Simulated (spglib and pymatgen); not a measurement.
An unreduced description of a crystal follows.

```cif
data_Br4Cs2I2Pd
_chemical_formula_sum 'Br4 Cs2 I2 Pd1'
_space_group_name_H-M_alt 'P 1'
_space_group_IT_number 1
_cell_length_a 7.66044
_cell_length_b 8.69874
_cell_length_c 7.66044
_cell_angle_alpha 55.405
_cell_angle_beta 106.825
_cell_angle_gamma 124.595
loop_
_space_group_symop_operation_xyz
  'x, y, z'
loop_
_atom_site_label
_atom_site_type_symbol
_atom_site_fract_x
_atom_site_fract_y
_atom_site_fract_z
_atom_site_occupancy
Br1 Br 0.45080 0.14539 0.07255 1
Br2 Br 0.04718 0.74177 0.47617 1
Br3 Br 0.45080 0.54901 0.07255 1
Br4 Br 0.04718 0.14539 0.47617 1
Cs1 Cs 0.99899 0.64539 0.02436 1
Cs2 Cs 0.49899 0.64539 0.52436 1
I1 I 0.90660 0.14539 0.93197 1
I2 I 0.59138 0.14539 0.61675 1
Pd1 Pd 0.24899 0.14539 0.27436 1
```

Reduce this cell to its standard setting and name the space group.

Tetragonal, point group 4/mmm, Pearson symbol tI18; the primitive cell holds 9 atoms. Sites, in one of the equivalent choices of origin:

Space group I4/mmm (No. 139); a = b = 8.6987 Å, c = 9.1320 Å, α = β = γ = 90.00°

```json
[
 {"atom": "Cs", "site": "4d", "symmetry": "-4m2", "x": "0.0000", "y": "0.5000", "z": "0.2500"},
 {"atom": "Pd", "site": "2a", "symmetry": "4/mmm", "x": "0.0000", "y": "0.0000", "z": "0.0000"},
 {"atom": "I", "site": "4e", "symmetry": "4mm", "x": "0.0000", "y": "0.0000", "z": "0.3424"},
 {"atom": "Br", "site": "8h", "symmetry": "m.2m", "x": "0.2018", "y": "0.2018", "z": "0.0000"}
]
```

Coordinates from mp-543024 of the Materials Project (computed, not measured). By spglib and pymatgen, symprec 0.01 Å.
